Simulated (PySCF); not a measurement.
C2HO3, SMILES O=[C]C(=O)O, multiplicity 2.

Coordinates come from a B3LYP-D3(BJ)/def2-SVP optimisation. A frequency run showed that this geometry is not a minimum. The isomer is the one that the SMILES or the coordinates give; other isomers of the formula were not compared. Other conformers were not sampled.

These are B3LYP/def2-TZVP (PySCF) values and carry that method's errors.

The molecule is in vacuum.

Computed frontier levels, dipole moment and polarisability:
```yaml
"α spin, highest occupied and lowest empty level": -5.87 and -2.35 eV
"β spin, highest occupied and lowest empty level": -8.72 and -2.97 eV
dipole_moment: 1.81 D
quadrupole, principal values (traceless, Buckingham form, about the centre of nuclear charge): -6.95, 1.22, 5.73 D·Å
mean_static_polarisability: 34.0 bohr³ (5.04 Å³)
polarisability_principal_values: 20.1, 30.8, 51.1 bohr³
"⟨S²⟩": 0.755 (pure state 0.75)
```
